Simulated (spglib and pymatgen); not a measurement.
Given:

```yaml
crystal:
  lattice:
    - [3.21715, 1.85742, 10.41379]
    - [-3.21715, 1.85742, 10.41379]
    - [0.00000, -3.71484, 10.41379]
  atoms:
    - { symbol: K, position: [0.00000, 0.00000, 0.00000] }
    - { symbol: Cs, position: [0.28556, 0.28556, 0.28556] }
    - { symbol: Cs, position: [0.71444, 0.71444, 0.71444] }
    - { symbol: Cs, position: [0.86700, 0.86700, 0.86700] }
    - { symbol: Cs, position: [0.13300, 0.13300, 0.13300] }
    - { symbol: Li, position: [0.50000, 0.50000, 0.50000] }
    - { symbol: Ga, position: [0.41563, 0.41563, 0.41563] }
    - { symbol: Ga, position: [0.58437, 0.58437, 0.58437] }
    - { symbol: F, position: [0.76113, 0.76113, 0.33245] }
    - { symbol: F, position: [0.23887, 0.23887, 0.66755] }
    - { symbol: F, position: [0.33245, 0.76113, 0.76113] }
    - { symbol: F, position: [0.66755, 0.23887, 0.23887] }
    - { symbol: F, position: [0.76113, 0.33245, 0.76113] }
    - { symbol: F, position: [0.23887, 0.66755, 0.23887] }
    - { symbol: F, position: [0.40809, 0.81805, 0.40809] }
    - { symbol: F, position: [0.59191, 0.18195, 0.59191] }
    - { symbol: F, position: [0.40809, 0.40809, 0.81805] }
    - { symbol: F, position: [0.59191, 0.59191, 0.18195] }
    - { symbol: F, position: [0.81805, 0.40809, 0.40809] }
    - { symbol: F, position: [0.18195, 0.59191, 0.59191] }
```

Determine the space group and list the independent atoms.

Trigonal, point group -3m, Pearson symbol hR20; the primitive cell holds 20 atoms. Sites, in one of the equivalent choices of origin:

Space group R-3m, hexagonal axes (No. 166); a = b = 6.4343 Å, c = 31.2414 Å, α = β = 90.00°, γ = 120.00°

```tsv
atom	site	symmetry	x	y	z
K	3a	-3m	0.0000	0.0000	0.0000
Cs	6c	3m	0.0000	0.0000	0.2856
Cs	6c	3m	0.0000	0.0000	0.1330
Li	3b	-3m	0.0000	0.0000	0.5000
Ga	6c	3m	0.0000	0.0000	0.4156
F	18h	.m	0.1904	0.3809	0.0484
F	18h	.m	0.0600	0.5300	0.1219
```

Coordinates from mp-15079 of the Materials Project (computed, not measured). Worked out with spglib and pymatgen to 0.01 Å.
